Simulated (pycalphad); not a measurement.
Computed with pycalphad from the COST 507 light-alloy database (1999), at 1 atm. The database dates from 1999; later assessments differ in places, in temperatures and in the compounds included. Kinetics are ignored, which matters at the lower temperatures.

Molar enthalpy of Zn-0.75Cu (at.%) in equilibrium (SER reference):

```csv
T (K),H (kJ/mol),phases
850,22.81,liquid
825,22.02,liquid
800,21.24,liquid
775,20.46,liquid
750,19.67,liquid
725,18.89,liquid
700,18.11,liquid
675,10.16,hcp (Zn)
650,9.43,hcp (Zn)
625,8.71,hcp (Zn)
600,7.99,hcp (Zn)
575,7.28,hcp (Zn)
550,6.58,hcp (Zn)
525,5.89,hcp (Zn)
500,5.20,hcp (Zn) + hcp
475,4.51,hcp (Zn) + hcp
450,3.82,hcp (Zn) + hcp
425,3.14,hcp (Zn) + hcp
400,2.46,hcp (Zn) + hcp
375,1.80,hcp (Zn) + hcp
350,1.14,hcp (Zn) + hcp
325,0.49,hcp (Zn) + hcp
300,-0.16,hcp (Zn) + hcp
```

Cooling from 700 K to 675 K, across the freezing range, releases 7.9 kJ/mol, or 121 J/g. The slope is 31 J/(mol K) in the liquid and 29 J/(mol K) just below the solidus, where it includes any heat of precipitation. Liquidus 694 K, solidus 694 K. Changes were sought between steps of 25 K, so a narrower field can be missed.

In Cu-Zn the hcp model also describes the ε phase near CuZn₄.
